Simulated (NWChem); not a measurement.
|  | SMILES | formula | geometry optimised at |
|---|---|---|---|
| A | O([SiH](Cl)F)C | CH4ClFOSi | PBE0/def2-SVP |
| B | CC#C[SiH2]O | C3H6OSi | B3LYP/6-31G* (spherical d) |
| C | C[Si](O)(F)Cl | CH4ClFOSi | PBE0/def2-SVP |
| D | O1C(=CC1)[SiH3] | C3H6OSi | B3LYP/6-31G* (spherical d) |

Rank by dipole moment, lowest first, as NWChem gives it at LDA (Slater exchange, VWN5)/def2-SVP. Flexible species stand in one conformer each, which need not be the lowest.

C (1.14 D), D (1.40 D), A (2.18 D), B (2.77 D)
